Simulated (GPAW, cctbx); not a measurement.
# By hand: from a DFT structure factor to an extinction distance in K2Pt

K2Pt, Fm-3m (no. 225), a = 7.6668 Å, b = 7.6668 Å, c = 7.6668 Å, α = 90.00°, β = 90.00°, γ = 90.00°.

| atom | mult. | x | y | z |
| --- | --- | --- | --- | --- |
| Pt1 | 4 | 0 | 0 | 0 |
| K1 | 8 | 1/4 | 3/4 | 3/4 |

The structure was built from the fluorite structure type, with a starting volume within about 10 % of a database entry's, and then relaxed; it need not be the stable form.

A DFT run (GPAW, PBE, 450 eV, 5×5×5 k-points, Fermi–Dirac width 0.1 eV) gives the static X-ray structure factor of 111 as 294.139 e for the conventional cell; superposed free atoms give 292.546 e. **Problem.** Find the Fourier component V of the crystal potential and the two-beam extinction distance at 200 kV in both cases.

## Step 1: Geometry

The cell volume is Ω = 450.66 Å³ and d(111) = 4.4264 Å, so g = 1/d = 0.2259 Å⁻¹.

## Step 2: The nuclei

Electrons feel nuclei as well as electrons, so the nuclear charges are summed with the same phases.

Phase sums Σ exp(2πi h·x), turned so that the total is real and positive: Pt +4.000, K 0.000. Then F_Z = 78 × (+4.000) + 19 × (0.000) = 312.00 e. The electron term has the same sign for this reflection.

## Step 3: Mott–Bethe

Poisson's equation, term by term, gives V = (e/4πε₀)(F_Z − F)/(πΩg²), with e/4πε₀ = 14.3996 V Å.

The prefactor is 14.3996 × 4.4264²/(π × 450.66) = 0.19928 V per electron. Free atoms: (312.00 − 292.546) × 0.19928 = 3.877 V. Crystal: (312.00 − 294.139) × 0.19928 = 3.559 V. F changes by +0.54 % and V by -8.2 %: the same 1.59 e is measured against F_Z − F = 19.5 e in place of F = 292.5 e.

## Step 4: Extinction distance

In the two-beam case ξ = 1/(λU) with U = 2γm₀eV/h², that is ξ = 150.41 V Å²/(γλV).

At 200 kV, λ = 0.02508 Å and γ = 1.3914. Free atoms: ξ = 1112 Å. Crystal: ξ = 1211 Å. The thickness fringes go as sin²(πt/ξ), so the two patterns slip by a quarter of a period when t|1/ξ₁ − 1/ξ₀| = 1/4, at t ≈ 339 nm. Thermal motion, absorption and many-beam coupling, left out here, change a real pattern.

## Step 5: Answer

V(111) is 3.56 V against 3.88 V, and ξ is 1211 against 1112 Å. Limits: static atoms, two beams.

Run times and hardware (K2Pt), all on 1 thread of Intel Xeon at 2.80GHz (Skylake/Cascade Lake), shared host:

| program | run | level | atoms | k-mesh | cutoff | wall time |
| --- | --- | --- | --- | --- | --- | --- |
| GPAW | relaxation | PBE | 3 | 4×4×4 | 570 eV | 48 s |
| GPAW | SCF and density | PBE | 3 | 5×5×5 | 450 eV | 22 s |
| cctbx | structure factors | – | – | – | – | 0.49 s |

Each time is that of one step. Some steps read the files of earlier runs, which need not all be listed here.
